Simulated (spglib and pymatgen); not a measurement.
```
CELL_PARAMETERS angstrom
      0.00000     4.04272     4.04272
      4.04272     0.00000     4.04272
      4.04272     4.04272     0.00000
ATOMIC_POSITIONS crystal
  Al 0.75000 0.75000 0.75000
  Al 0.50000 0.50000 0.50000
  Tl 0.25000 0.25000 0.25000
  Tl 0.00000 0.00000 0.00000
  O  0.62500 0.62500 0.62500
  O  0.12500 0.62500 0.62500
  O  0.62500 0.62500 0.12500
  O  0.62500 0.12500 0.62500
```

Problem. Give the reciprocal lattice vectors (with 2π) and the volume of the Brillouin zone.

Solution. rows in 1/Å:
```
-0.7771   0.7771   0.7771
 0.7771  -0.7771   0.7771
 0.7771   0.7771  -0.7771
```

Zone volume 1.877 Å⁻³.

Problem. Reduce the Γ-centred 10×10×10 Monkhorst–Pack mesh by symmetry and time reversal: how many points are left?

Solution. 47 of 1000.

Coordinates from mp-14105 of the Materials Project (computed, not measured). (spglib and pymatgen; tolerance 0.01 Å.)
